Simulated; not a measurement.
# Short convergence ladders for CaF2 (Fm-3m, 3 atoms in the cell)

```yaml
crystal:
  lattice:
    - [0.00000, 2.74365, 2.74365]
    - [2.74365, 0.00000, 2.74365]
    - [2.74365, 2.74365, 0.00000]
  atoms:
    - { symbol: Ca, position: [0.00000, 0.00000, 0.00000] }
    - { symbol: F, position: [0.25000, 0.25000, 0.25000] }
    - { symbol: F, position: [0.75000, 0.75000, 0.75000] }
```

Base method: PBE (plane waves, PAW).

Base settings: basis.ecutwfc = 420 eV; kpoints.mp_grid.grid = 8 8 8; hamiltonian.xc = pbe; hamiltonian.pseudopotentials = {kind: paw} (the program's default PAW files); scf.occupations.method = fermi_dirac; scf.occupations.width = 0.02 eV.

Core times come from one kind of shared machine, to one figure; runs under 30 s give none.

**Zone-centre phonons against the cutoff**

In this ladder: scf.occupations.method = fixed; scf.occupations.width = default; phonons.method = dfpt; phonons.dielectric = true; phonons.rigid_motions = translations.

The mesh stays at the base's, so the ladder's end is converged at best in this setting alone.

Frequencies are those of the unrelaxed cell, without the LO-TO term of polar crystals.

ε∞ and Born charges come from denser meshes that the program picks itself.

| basis.ecutwfc | highest zone-centre frequency (cm⁻¹) | lowest optical frequency (cm⁻¹) | largest Born charge (mean of the diagonal) (e) | mean ε∞ |
|---|---|---|---|---|
| 210 eV | 351.6 | -113.0 | 2.296 | 2.217 |
| 250 eV | 339.2 | 258.6 | 2.284 | 2.255 |
| 295 eV | 297.5 | 241.1 | 2.360 | 2.268 |
| 355 eV | 311.1 | 236.7 | 2.368 | 2.271 |
| 420 eV | 312.0 | 236.8 | 2.367 | 2.272 |
| 505 eV | 311.8 | 236.8 | 2.367 | 2.273 |
| 630 eV | 311.7 | 236.8 | 2.367 | 2.273 |

Coarsest basis.ecutwfc that holds the largest Born charge (mean of the diagonal) within 0.05 e of the last step, with all finer ones: 295 eV; the step before is off by 0.083 e.

Coarsest basis.ecutwfc that holds the highest zone-centre frequency within 10 cm⁻¹ of the last step, with all finer ones: 355 eV; the step before is off by 14 cm⁻¹.

Coarsest basis.ecutwfc that holds the mean ε∞ within 0.05 of the last step, with all finer ones: 250 eV; the step before is off by 0.056.

**The q mesh of the phonons**

In this ladder: kpoints.mp_grid.grid = 12 12 12; scf.occupations.method = fixed; scf.occupations.width = default; phonons.method = dfpt; phonons.dielectric = true; phonons.rigid_motions = translations.

Thermal sums run over frequencies interpolated from this q mesh.

```csv
phonons.qmesh,zero-point energy (meV/atom),vibrational free energy at 300 K (meV/atom),core time / last (rough)
1 1 1,42.50,11.01,0.06
2 2 2,45.35,12.15,0.2
3 3 3,45.25,11.62,0.4
4 4 4,45.25,11.63,1
```

Coarsest phonons.qmesh that holds the zero-point energy within 1 meV/atom of the last step, with all finer ones: 2 2 2, at about 0.2 of the last step's time; the step before is off by 2.8 meV/atom.

On the base run: the starting cell has typed, rounded lattice constants, without a prior relaxation at this level. Its lattice was rescaled by up to half a per cent.

Keys are those of the program.
